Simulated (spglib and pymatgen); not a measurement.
CeP2 in P2₁/c

Space group P2₁/c (No. 14); a = 4.080 Å, b = 6.566 Å, c = 10.144 Å, α = γ = 90.00°, β = 105.93°

```tsv
atom	site	symmetry	x	y	z
Ce	4e	1	0.0805	0.8171	0.3599
P	4e	1	0.5319	0.1622	0.3352
P	4e	1	0.3068	0.3785	0.4526
```

Question: Do the factor-group analysis of the Γ-point phonons.

Answer: Point group 2/m, 12 atoms in the primitive cell, 36 modes. Γ = 9Ag + 9Bg + 9Au + 9Bu. Acoustic: Au + 2Bu. IR active: 8Au + 7Bu. Raman active: 9Ag + 9Bg. Silent: none. (Labels as in phonopy's character tables, standard setting.)

Structure: Materials Project mp-568080, relaxed with DFT. Analysis: spglib and pymatgen, 0.01 Å.
